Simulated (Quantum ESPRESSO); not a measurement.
# YbRh3C with and without spin polarisation

Aim: the moments that YbRh3C holds when they start parallel.

Calculated with Quantum ESPRESSO 7.5; PW91; plane waves with SSSP 1.3 efficiency PBE potentials, no spin-orbit coupling.

This is a report of a sequence of runs, with most program output left out.

## Step 1: The starting structure

Symmetry: Pm-3m, No. 221, cubic system. Conventional cell: a = 4.136 Å, b = 4.136 Å, c = 4.136 Å, α = 90.00°, β = 90.00°, γ = 90.00°. Nearest to Yb lie 12 Rh at 2.92 Å. Nearest to Rh lie 2 C at 2.07 Å and 8 Rh at 2.92 Å and 4 Yb at 2.92 Å. C has 6 Rh at 2.07 Å nearest. Farther neighbours are not listed.

The cell comes from Materials Project 2023-11-01, a database of computed structures, and need not be the stable phase.

The settings of this session are cheaper than careful work needs (see the inputs), so it shows what such settings give, not the properties of the crystal.

## Step 2: Run 1 (ferro +)

The signs are those of the starting moments on the seeded atoms, the atoms that are given a moment.

pw.in

```
&CONTROL
  calculation = 'scf'
  prefix = 'pwscf'
  outdir = './tmp'
  pseudo_dir = './pseudo'
  disk_io = 'nowf'
/
&SYSTEM
  ibrav = 0
  celldm(1) = 8
  nat = 5
  ntyp = 3
  ecutwfc = 60
  ecutrho = 400
  nbnd = 51
  input_dft = 'pw91'
  occupations = 'smearing'
  smearing = 'gaussian'
  degauss = 0.00999582
  nspin = 2
  starting_magnetization(1) = 0.0417
  starting_magnetization(2) = 0
  starting_magnetization(3) = 0
/
&ELECTRONS
  conv_thr = 1d-08
  electron_maxstep = 150
  mixing_beta = 0.3
/
ATOMIC_SPECIES
Yb    173.0540 Yb.paw.z_24.atompaw.wentzcovitch.v1.2.upf
Rh    102.9055 Rh_ONCV_PBE-1.0.oncvpsp.upf
C      12.0110 C.pbe-n-kjpaw_psl.1.0.0.UPF
CELL_PARAMETERS alat
   0.9768780936690    0.0000000000000    0.0000000000000
   0.0000000000000    0.9768780936690    0.0000000000000
   0.0000000000000    0.0000000000000    0.9768780936690
ATOMIC_POSITIONS crystal
Yb      0.0000000000    0.0000000000    0.0000000000
Rh      0.0000000000    0.5000000000    0.5000000000
Rh      0.5000000000    0.5000000000    0.0000000000
Rh      0.5000000000    0.0000000000    0.5000000000
C       0.5000000000    0.5000000000    0.5000000000
K_POINTS automatic
4 4 4 0 0 0
```

Command:

```console
$ OMP_NUM_THREADS=1 mpirun -n 2 pw.x -nk 2 -in pw.in > pw.out
```

Wall time 96 s (2 MPI ranks of Arm Neoverse V1, shared host); peak memory 0.85 GiB; 3.2 min of CPU time.

Spin moment in the atom's sphere by atom:

```
atom  spin moment in the atom's sphere (μB)
 Yb1                                  0.470
 Rh2                                  0.028
 Rh3                                  0.028
 Rh4                                  0.028
  C5                                 -0.005
```

Numbers from this step:

- smearing term TS: 0.08605 eV
- magnetization: 0.556 μB
- absolute magnetization: 0.587 μB
- final state: ferromagnetic

## Step 3: Run 2 (no spin polarisation)

pw.in: that of step 2 with these lines changed.

```diff
@@ -14,3 +14,3 @@
   ecutrho = 400
-  nbnd = 51
+  nbnd = 50
   input_dft = 'pw91'
@@ -19,6 +19,2 @@
   degauss = 0.00999582
-  nspin = 2
-  starting_magnetization(1) = 0.0417
-  starting_magnetization(2) = 0
-  starting_magnetization(3) = 0
 /
```

Run time: 46 s. Hardware: 2 MPI ranks; peak memory 0.69 GiB.

Read from the output:

```
smearing term TS : 0.1027 eV
final state      : non-magnetic (no spin polarisation)
```

## Step 4: An input with a fault

As a test, an input with a fault in it is run.

pw.in: that of step 3 with these lines changed.

```diff
@@ -9,3 +9,2 @@
   ibrav = 0
-  celldm(1) = 8
   nat = 5
@@ -14,3 +13,3 @@
   ecutrho = 400
-  nbnd = 50
+  nbnd = 51
   input_dft = 'pw91'
@@ -19,2 +18,7 @@
   degauss = 0.00999582
+  nspin = 2
+  tot_magnetization = 400
+  starting_magnetization(1) = 0.0417
+  starting_magnetization(2) = 0
+  starting_magnetization(3) = 0
 /
@@ -22,3 +26,3 @@
   conv_thr = 1d-08
-  electron_maxstep = 150
+  electron_maxstep = 75
   mixing_beta = 0.3
@@ -29,6 +33,6 @@
 C      12.0110 C.pbe-n-kjpaw_psl.1.0.0.UPF
-CELL_PARAMETERS alat
-   0.9768780936690    0.0000000000000    0.0000000000000
-   0.0000000000000    0.9768780936690    0.0000000000000
-   0.0000000000000    0.0000000000000    0.9768780936690
+CELL_PARAMETERS angstrom
+   4.1355330000    0.0000000000    0.0000000000
+   0.0000000000    4.1355330000    0.0000000000
+   0.0000000000    0.0000000000    4.1355330000
 ATOMIC_POSITIONS crystal
```

Elapsed: 0.74 s, on 2 MPI ranks; peak memory 0.05 GiB.

The run ended with an error.

The program's message: “setup (1): too few spin up bands”

The fault put into the input: tot_magnetization larger than the electron count.

## Step 5: The states side by side

An order is kept where moments of 0.15 μB or more survive with the typed signs; meshes match where a doubled cell samples the same k points as the first cell.

Orders:

| start | final state | typed order kept | energy over the lowest (meV a seeded atom) | largest site moment (μB) | net moment (μB a cell of the first run) | mesh matched | CPU time (s) |
| --- | --- | --- | --- | --- | --- | --- | --- |
| ferro + | ferromagnetic | yes | 0 | 0.4701 | 0.5559 | yes | 191.6 |
| no spin polarisation | non-magnetic | - | 30.98 | 0 | 0 | yes | 91.16 |

## Step 6: The lowest state again, with its states saved

pw.in: that of step 4 with these lines changed.

```diff
@@ -5,3 +5,3 @@
   pseudo_dir = './pseudo'
-  disk_io = 'nowf'
+  disk_io = 'low'
 /
@@ -9,2 +9,3 @@
   ibrav = 0
+  celldm(1) = 8
   nat = 5
@@ -13,3 +14,3 @@
   ecutrho = 400
-  nbnd = 51
+  nbnd = 55
   input_dft = 'pw91'
@@ -19,3 +20,2 @@
   nspin = 2
-  tot_magnetization = 400
   starting_magnetization(1) = 0.0417
@@ -26,3 +26,3 @@
   conv_thr = 1d-08
-  electron_maxstep = 75
+  electron_maxstep = 150
   mixing_beta = 0.3
@@ -33,6 +33,6 @@
 C      12.0110 C.pbe-n-kjpaw_psl.1.0.0.UPF
-CELL_PARAMETERS angstrom
-   4.1355330000    0.0000000000    0.0000000000
-   0.0000000000    4.1355330000    0.0000000000
-   0.0000000000    0.0000000000    4.1355330000
+CELL_PARAMETERS alat
+   0.9768780936690    0.0000000000000    0.0000000000000
+   0.0000000000000    0.9768780936690    0.0000000000000
+   0.0000000000000    0.0000000000000    0.9768780936690
 ATOMIC_POSITIONS crystal
```

Run time: 1.8 min. Hardware: 2 MPI ranks; peak memory 0.85 GiB; 3.5 min of CPU time.

Read from the output:

```
smearing term TS       : 0.08606 eV
magnetization          : 0.556 μB
absolute magnetization : 0.587 μB
final state            : ferromagnetic
largest moment         : 0.4702 μB
```

## Step 7: Another way to count moments

projwfc.x projects the saved states on orthogonalised atomic orbitals of the pseudopotential files.

Wall time 3.9 s (2 MPI ranks); peak memory 0.33 GiB.

| atom | moment in the sphere (μB) | Löwdin moment (μB) | Löwdin charge (e) |
| --- | --- | --- | --- |
| Yb1 | 0.470 | 0.456 | 25.669 |
| Rh2 | 0.028 | 0.037 | 16.148 |
| Rh3 | 0.028 | 0.037 | 16.148 |
| Rh4 | 0.028 | 0.037 | 16.148 |
| C5 | -0.005 | -0.007 | 4.590 |

## Step 8: Results

- state found: ferromagnetic (from ferro +)
- largest site moment: 0.470 μB
- state without moments: 31.0 meV a seeded atom higher

What this shows: The largest moment reads 0.47 μB in the sphere and 0.46 μB by Löwdin projection; a site moment hangs on how space is shared out. No opposed start was run, so this says nothing of the order that the crystal takes. Open 4f shells have many stationary orbital fillings, so the state need not be the lowest, and spin-only moments miss the orbital part. Without a U the 4f states are treated as itinerant, which they seldom are. The pseudopotentials were made with another functional, an inconsistency that can move energies. The smearing is not Fermi–Dirac, so its width is no temperature.

[Logs and program files are shortened in this print: banners, set-up blocks, solver, clock and traceback lines can be left out without a mark of their own.]

[Logs are printed without paths, hosts, clocks, repeated set-up lines and the standing remarks that a program may print on its own settings, such as how far it seeks lower states.]

[Hosts, paths, dates, database ids (printed as entryN), source tags and the programs' standing remarks are cut or masked in the printed files.]

[Where a cell is said to come from a database of computed structures, the database is the Materials Project.]
